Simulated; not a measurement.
Unnamed-code run on Ge (R-3m, 2 atoms in the cell): self-consistent single point.

Level of theory: PBE (plane waves, PAW; the unnamed code).

The change in words: lattice scaled by 0.98; basis.ecutrho_ratio: default → 6. Reference geometry:
```
Ge
1.0
    0.00000     2.84314     2.84314
    2.84314     0.00000     2.84314
    2.84314     2.84314     0.00000
Ge
2
Direct
  0.00508   0.00508   0.00508
  0.25000   0.25000   0.25000
```

Reference input (self-consistent single point, DFT, PBE, plane waves, default PAW files): basis.ecutwfc = 420 eV; kpoints.mp_grid.grid = 8 8 8; hamiltonian.xc = pbe; hamiltonian.pseudopotentials = {kind: paw} (the program's default PAW files); scf.occupations.method = fermi_dirac; scf.occupations.width = 0.01 eV. This run's input differs from it in these lines:

Input for the unnamed code:
```diff
@@ -3,5 +3,5 @@
   lattice:
-    - [0.00000000, 2.84314500, 2.84314500]
-    - [2.84314500, 0.00000000, 2.84314500]
-    - [2.84314500, 2.84314500, 0.00000000]
+    - [0.00000000, 2.78628200, 2.78628200]
+    - [2.78628200, 0.00000000, 2.78628200]
+    - [2.78628200, 2.78628200, 0.00000000]
   atoms:
@@ -11,2 +11,3 @@
   ecutwfc: 420.0 eV
+  ecutrho_ratio: 6
 kpoints:
```

Output, abridged:

```
SCF iter   1: F=—  HF=-8589.845771 eV  |F-HF|=—  |Δ(HF+E_count)|=         —  Δρ=1.02e-3  dr2=3.49e-4  ethr=1.77e-3  ⟨swp⟩=6.1  Hψ=5452  notcnv=0
all-band conjugate gradients solve this SCF's bands
preconditioner: auto → none
SCF iter   2: F=—  HF=-8589.845431 eV  |F-HF|=—  |Δ(HF+E_count)|=   3.40e-4  Δρ=7.11e-4  dr2=9.06e-5  ethr=1.25e-6  ⟨swp⟩=2.2  Hψ=2873  notcnv=0
SCF iter   3: F=—  HF=-8589.845395 eV  |F-HF|=—  |Δ(HF+E_count)|=   3.60e-5  Δρ=3.39e-4  dr2=1.98e-5  ethr=3.24e-7  ⟨swp⟩=2.0  Hψ=2062  notcnv=0
SCF iter   4: F=—  HF=-8589.845434 eV  |F-HF|=—  |Δ(HF+E_count)|=   3.88e-5  Δρ=7.55e-5  dr2=1.71e-6  ethr=7.08e-8  ⟨swp⟩=2.0  Hψ=2269  notcnv=0
SCF iter   5: F=—  HF=-8589.845433 eV  |F-HF|=—  |Δ(HF+E_count)|=   1.96e-7  Δρ=3.18e-5  dr2=2.07e-7  ethr=6.09e-9  ⟨swp⟩=2.0  Hψ=2077  notcnv=0
SCF iter   6: F=-8589.845433 eV  HF=-8589.845433 eV  |F-HF|=4.33e-8  |Δ(HF+E_count)|=   1.76e-7  Δρ=1.10e-5  dr2=2.40e-8  ethr=3.57e-10  ⟨swp⟩=4.7  Hψ=4793  notcnv=0
SCF 1 converged in 6 iterations: F = -8589.845433 eV  dr2 = 2.40e-8
Free energy (F): -8589.845433 eV
Internal energy: -8589.845432 eV  (E = F + TS)
E sigma→0 (E₀):  -8589.845432 eV
Entropy (-TS):   -0.000001 eV (-0.001 meV/atom)
Fermi energy:    9.405897 eV
--- Forces (eV/Å), atoms counted from 1 ---
  atom   1  Ge    -0.39272616    -0.39272616    -0.39272616
  atom   2  Ge     0.39272616     0.39272616     0.39272616
--- Stress (GPa, compression-positive) ---
        7.503222       1.211321       1.211321
        1.211321       7.503222       1.211321
        1.211321       1.211321       7.503222
  P = ⅓ Tr σ = 7.5032 GPa (75.032 kbar)
  The stress holds the Pulay correction. Without it, at fixed plane waves, as pw.x and ABINIT print it: P = 7.4745 GPa
```

The run converged in 6 iterations. Against the reference run the free energy goes up by 41.7 meV/atom, the pressure goes from 2.67 to 7.50 GPa and the largest force goes from 0.586 to 0.680 eV/Å.

The starting cell has typed, rounded lattice constants, without a prior relaxation at this level. Its lattice was rescaled by up to half a per cent. One atom was moved a little off its site on purpose. For this run, on top of that: lattice scaled by 0.98. The unnamed code's pressure includes its estimate of the finite-basis (Pulay) stress.
